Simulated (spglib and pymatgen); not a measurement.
# RbMnTe2 structure problem

This cell was written in a non-standard basis with a shifted origin.

```yaml
crystal:
  lattice:
    - [0.84255, -8.30089, 20.75619]
    - [2.08305, -1.92317, 7.49304]
    - [1.19466, 3.76572, 1.92252]
  atoms:
    - { symbol: Mn, position: [0.83021, 0.55192, 0.51044] }
    - { symbol: Rb, position: [0.58021, 0.80192, 0.01044] }
    - { symbol: Te, position: [0.23022, 0.15191, 0.01044] }
    - { symbol: Te, position: [0.93020, 0.45193, 0.01044] }
```

Task: Reduce this cell to its standard setting and name the space group.

Result: Tetragonal, point group -42m, Pearson symbol tI8; the primitive cell holds 4 atoms. Sites, in one of the equivalent choices of origin:

Space group I-4m2 (No. 119); a = b = 4.394 Å, c = 14.769 Å, α = β = γ = 90.00°

```json
[
 {"atom": "Rb", "site": "2a", "symmetry": "-4m2", "x": "0.0000", "y": "0.0000", "z": "0.0000"},
 {"atom": "Mn", "site": "2c", "symmetry": "-4m2", "x": "0.0000", "y": "0.5000", "z": "0.2500"},
 {"atom": "Te", "site": "4e", "symmetry": "2mm.", "x": "0.0000", "y": "0.0000", "z": "0.3500"}
]
```

Coordinates from mp-10287 of the Materials Project (computed, not measured). Analysis: spglib and pymatgen, 0.01 Å.
